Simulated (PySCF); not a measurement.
Gas-phase reaction: 2 InH + InCl3 + 4 H ⇌ 3 InH2Cl

Method: PySCF energies (xtb for GFN2) plus ideal-gas RRHO corrections (1 bar). † marks an energy on the PBE0/def2-TZVP geometry and frequencies; other levels use their own. MP2 freezes the core. Open shells (unrestricted): H (multiplicity 2); the rest are closed-shell singlets. GFN2 has no spin-polarisation term. B3LYP is the form with VWN-RPA correlation. In: scalar-relativistic def2 core potential, no spin-orbit coupling. InH, InH2Cl: computed as isolated molecules; such fragments, hydroxides, amides, oligomers or adducts are transient or little studied in the gas. MP2 isn't extrapolated to the basis-set limit; its ΔH°(298 K) is -850.1 kJ in def2-SVP and -876.5 kJ in def2-TZVPP. The harmonic model lacks anharmonicity and excited electronic states, which grow with temperature; levels with a mode under 35 cm⁻¹ are left out. Soft modes under 120 cm⁻¹ make the harmonic entropy rough for InCl3.

| level | ΔE electronic, kJ | ΔH°(298 K), kJ | ΔS°(298 K), J/K | ΔG°(1800 K), kJ |
|---|---|---|---|---|
| B3LYP/def2-TZVP† | -962 | -910 | -387 | -163 |
| GFN2-xTB | -1002 | -959 | -391 | -211 |
| MP2/def2-TZVPP† | -929 | -877 | -387 | -130 |
| PBE0/def2-QZVP† | -964 | -911 | -387 | -165 |
| LDA/def2-TZVP† | -1091 | -1038 | -387 | -292 |
| ωB97M-V/def2-TZVP† | -998 | -946 | -387 | -199 |
ΔH° is lowest at LDA/def2-TZVP† and highest at MP2/def2-TZVPP†. No reference value is set beside these.
